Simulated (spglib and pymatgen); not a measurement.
Space group Fm-3m (No. 225); a = b = c = 7.3701 Å, α = β = γ = 90.00°

```
atom  site  symmetry       x       y       z
----  ----  --------  ------  ------  ------
Hf      4a      m-3m  0.0000  0.0000  0.0000
B      48i      m.m2  0.1698  0.1698  0.5000
```

Q: Describe the stacking of atomic layers parallel to (111) and the surface mesh of an ideal cut.

A: Surface mesh 5.211 Å × 5.211 Å, angle 120.0°, area 23.52 Å². The stacking repeats (up to a lateral shift) every 4.255 Å. Layers (atoms within 0.1 Å grouped), per mesh:

```csv
layer,height (Å),atoms,gap to next (Å)
1,0.00,B6,1.44
2,1.44,B3,0.68
3,2.13,Hf,0.68
4,2.81,B3,1.44
```

Coordinates from mp-1001600 of the Materials Project (computed, not measured). Analysis: spglib and pymatgen, 0.01 Å.
